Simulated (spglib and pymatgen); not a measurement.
Zr₃S₄: a form to analyse

An unreduced description of a crystal follows.

```
CELL_PARAMETERS angstrom
      3.67262    -5.10189     0.00000
      7.34524     0.00000     0.00000
      3.67262     5.10189     3.67312
ATOMIC_POSITIONS crystal
  S  0.97807 0.43834 0.91146
  S  0.97807 0.93210 0.91146
  S  0.95791 0.94530 0.41146
  S  0.99823 0.42514 0.41146
  Zr 0.47807 0.68522 0.91146
  Zr 0.47807 0.18522 0.91146
  Zr 0.47807 0.68522 0.41146
```

Q: Determine the space group and list the independent atoms.

A: Orthorhombic, point group mmm, Pearson symbol oS14; the primitive cell holds 7 atoms. Sites, in one of the equivalent choices of origin:

Space group Cmmm (No. 65); a = 7.3452 Å, b = 10.2038 Å, c = 3.6731 Å, α = 90.00°, β = 90.00°, γ = 90.00°

| atom | site | symmetry | x | y | z |
|---|---|---|---|---|---|
| Zr | 4f | ..2/m | 0.2500 | 0.2500 | 0.5000 |
| Zr | 2a | mmm | 0.0000 | 0.0000 | 0.0000 |
| S | 4h | 2mm | 0.2469 | 0.5000 | 0.5000 |
| S | 4i | m2m | 0.0000 | 0.2601 | 0.0000 |

Coordinates from mp-1215543 of the Materials Project (computed, not measured). Worked out with spglib and pymatgen to 0.01 Å.
